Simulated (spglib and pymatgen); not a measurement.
A powder of Si2H2O3 is trigonal.

Simulated powder pattern, Cu Kα1, λ = 1.54056 Å (kinematic, ideal powder, no thermal factors, no anomalous dispersion; the 18 strongest lines at most, above 1 %, up to 2θ = 90°):

```csv
2θ (°),I/Imax (%)
12.20,100
15.72,5.1
24.55,97
25.39,12
25.50,75
29.38,12
31.06,6.5
37.19,4.4
38.00,6.0
40.06,9.1
41.15,5.6
49.68,20
54.22,7.2
61.40,6.4
62.96,6.1
63.16,5.7
71.88,5.0
73.92,4.7
```

Q: Assign Miller indices and find the cell.

A: Centring R, a = b = 9.4641 Å, c = 15.5093 Å, α = β = 90.00°, γ = 120.00°. Lines: 12.20° (1 0 -1 1), 15.72° (0 1 -1 2), 24.55° (2 0 -2 2), 25.39° (1 0 -1 4), 25.50° (2 -1 -1 3)+(1 1 -2 3), 29.38° (3 -1 -2 1)+(2 1 -3 1), 31.06° (1 2 -3 2)+(3 -2 -1 2), 37.19° (0 3 -3 3)+(3 0 -3 3), 38.00° (2 2 -4 0), 40.06° (4 -3 -1 1)+(1 3 -4 1), 41.15° (1 2 -3 5)+(3 -2 -1 5), 49.68° (4 -1 -3 5)+(3 1 -4 5), 54.22° (1 4 -5 3)+(4 1 -5 3), 61.40° (6 -3 -3 3)+(3 3 -6 3), 62.96° (3 1 -4 8)+(4 -1 -3 8), 63.16° (5 -1 -4 6)+(1 4 -5 6), 71.88° (5 2 -7 0)+(2 5 -7 0), 73.92° (1 3 -4 10)+(4 -3 -1 10). The structure behind the pattern has space group R-3, hexagonal axes (No. 148); the lines alone need not fix it.

The structure is the DFT-relaxed one (GGA, GGA+U or r2SCAN) of Materials Project entry mp-24431. (spglib and pymatgen; tolerance 0.01 Å.)
